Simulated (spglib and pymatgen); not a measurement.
This cell was written in a non-standard basis with a shifted origin.

```
CELL_PARAMETERS angstrom
     -7.01202     1.38624     7.87473
      7.54351    -4.81941    -5.74197
      1.77495     0.13285     3.66738
ATOMIC_POSITIONS crystal
  Al 0.36141 0.21598 0.65664
  Al 0.32946 0.54931 0.35526
  Al 0.37799 0.88265 0.97339
  Al 0.84554 0.54931 0.83918
  Al 0.85547 0.21598 0.16258
  Al 0.84668 0.88265 0.50470
  Co 0.08773 0.54931 0.59699
  Cu 0.60846 0.21598 0.40959
  Cu 0.10858 0.21598 0.90947
  Cu 0.59188 0.54931 0.09284
```

### Question
Find the space group, the conventional cell and the occupied Wyckoff positions.

### Answer
Trigonal, point group 3m, Pearson symbol hP10; the primitive cell holds 10 atoms. Sites, in one of the equivalent choices of origin:

Space group P3m1 (No. 156); a = 4.0765 Å, b = 4.0765 Å, c = 9.8226 Å, α = 90.00°, β = 90.00°, γ = 120.00°

```
atom  site  symmetry       x       y       z
----  ----  --------  ------  ------  ------
Al      1a       3m.  0.0000  0.0000  0.1885
Al      1a       3m.  0.0000  0.0000  0.6724
Al      1b       3m.  0.3333  0.6667  0.3292
Al      1b       3m.  0.3333  0.6667  0.8232
Al      1c       3m.  0.6667  0.3333  0.0046
Al      1c       3m.  0.6667  0.3333  0.4733
Co      1a       3m.  0.0000  0.0000  0.4303
Cu      1a       3m.  0.0000  0.0000  0.9261
Cu      1b       3m.  0.3333  0.6667  0.0761
Cu      1b       3m.  0.3333  0.6667  0.5762
```

Structure: Materials Project mp-1228194, relaxed with DFT. By spglib and pymatgen, symprec 0.01 Å.
